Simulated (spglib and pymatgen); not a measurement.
**Ni3N: one structure**

```yaml
crystal:
  lattice:
    - [4.57972, 0.00000, 0.00000]
    - [-2.28986, 3.96615, 0.00000]
    - [0.00000, 0.00000, 4.22891]
  atoms:
    - { symbol: Ni, position: [0.00000, 0.67224, 0.50000] }
    - { symbol: Ni, position: [0.32776, 0.00000, 0.00000] }
    - { symbol: Ni, position: [0.32776, 0.32776, 0.50000] }
    - { symbol: Ni, position: [0.00000, 0.32776, 0.00000] }
    - { symbol: Ni, position: [0.67224, 0.00000, 0.50000] }
    - { symbol: Ni, position: [0.67224, 0.67224, 0.00000] }
    - { symbol: N, position: [0.66667, 0.33333, 0.75000] }
    - { symbol: N, position: [0.33333, 0.66667, 0.25000] }
```

Problem. Compute the reciprocal basis b1, b2, b3 (a_i·b_j = 2π δ_ij).

Solution. rows in 1/Å:
```
1.3720  0.7921  0.0000
0.0000  1.5842  0.0000
0.0000  0.0000  1.4858
```

Zone volume 3.229 Å⁻³.

Problem. Reduce the Γ-centred 12×12×10 Monkhorst–Pack mesh by symmetry and time reversal: how many points are left?

Solution. 114 of 1440.

Structure: Materials Project mp-2033, relaxed with DFT. Worked out with spglib and pymatgen to 0.01 Å.
